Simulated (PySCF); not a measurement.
Gas-phase reaction: Si(OH)4 + 5 SiH2 = 4 H2SiO + 2 SiH3

Computed with PySCF and rigid-rotor harmonic-oscillator thermochemistry at 1 bar. † marks an energy on the PBE0/def2-TZVP geometry and frequencies; other levels use their own. CCSD(T) freezes the core. 6-31G* has spherical d functions here. Open shells (unrestricted): SiH3 (multiplicity 2); the rest are closed-shell singlets. H2SiO: computed as isolated molecules; such fragments, hydroxides, amides, oligomers or adducts are transient or little studied in the gas. CCSD(T) isn't extrapolated to the basis-set limit. Warning, large T1 diagnostic: H2SiO (CCSD(T)/def2-TZVPP†).

PBE0/def2-SVP† gives ΔH°(298 K) = 6 kJ.

Q: What do CCSD(T)/def2-TZVPP†, HF/6-31G*, LDA/def2-TZVP† give?

A: CCSD(T)/def2-TZVPP†: 5 kJ; HF/6-31G*: 52 kJ; LDA/def2-TZVP†: -53 kJ. For scale, ΔH°(298 K) is 6 kJ at this level, 24 kJ at ωB97M-V/def2-TZVP†, and runs from -752 to 52 kJ over the 20 levels computed.
